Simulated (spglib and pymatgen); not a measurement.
MnCr4CdSe8: cubic, a = 10.7886 Å, b = 10.7886 Å, c = 10.7886 Å, α = 90.00°, β = 90.00°, γ = 90.00°.

Problem. Give the spacings of the planes (1 3 -2) and (1 -2 1) and the angle between them.

Solution. d(1 3 -2) = 2.883 Å, d(1 -2 1) = 4.404 Å, angle between normals 139.8°; both lie in the zone [-1 -3 -5].

Problem. Give the spacings of the planes (112) and (2 0 -1) and the angle between them.

Solution. d(112) = 4.404 Å, d(2 0 -1) = 4.825 Å, angle between normals 90.0°; both lie in the zone [-1 5 -2].

Problem. Compute d for (-1 -1 2) and (320) and their interplanar angle.

Solution. d(-1 -1 2) = 4.404 Å, d(320) = 2.992 Å, angle between normals 124.5°; both lie in the zone [-4 6 1].

Coordinates from mp-1221753 of the Materials Project (computed, not measured). Analysis: spglib and pymatgen, 0.01 Å.
